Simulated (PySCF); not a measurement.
Gas-phase reaction: SnH₃F + 4 SnF₃ + 2 HF = 5 SnHF₃

Energies from PySCF, thermal terms from the rigid-rotor harmonic-oscillator model, ideal gas at 1 bar. † marks an energy on the PBE0/def2-TZVP geometry and frequencies. CCSD(T) freezes the core. Open shells (unrestricted): SnF₃ (multiplicity 2); the rest are closed-shell singlets. Sn: scalar-relativistic def2 core potential, no spin-orbit coupling. SnH₃F, SnF₃, SnHF₃: computed as isolated molecules; such fragments, hydroxides, amides, oligomers or adducts are transient or little studied in the gas. CCSD(T) isn't extrapolated to the basis-set limit; its ΔH°(298 K) is -465.4 kJ in def2-SVP and -466.2 kJ in def2-TZVPP. The harmonic model lacks anharmonicity and excited electronic states, which grow with temperature; levels with a mode under 35 cm⁻¹ are left out.

| level | ΔE electronic, kJ | ΔH°(298 K), kJ | ΔS°(298 K), J/K | ΔG°(1200 K), kJ |
|---|---|---|---|---|
| BLYP/def2-TZVP† | -332 | -339 | -314 | 28 |
| CCSD(T)/def2-SVP† | -459 | -465 | -314 | -99 |
| HF/def2-TZVP† | -376 | -382 | -314 | -16 |
| PBE0/def2-QZVP† | -398 | -404 | -314 | -37 |
| ωB97M-V/def2-TZVP† | -444 | -450 | -314 | -83 |
| ωB97X-V/def2-TZVP† | -477 | -483 | -314 | -116 |
ΔH° is lowest at ωB97X-V/def2-TZVP† and highest at BLYP/def2-TZVP†. No reference value is set beside these.
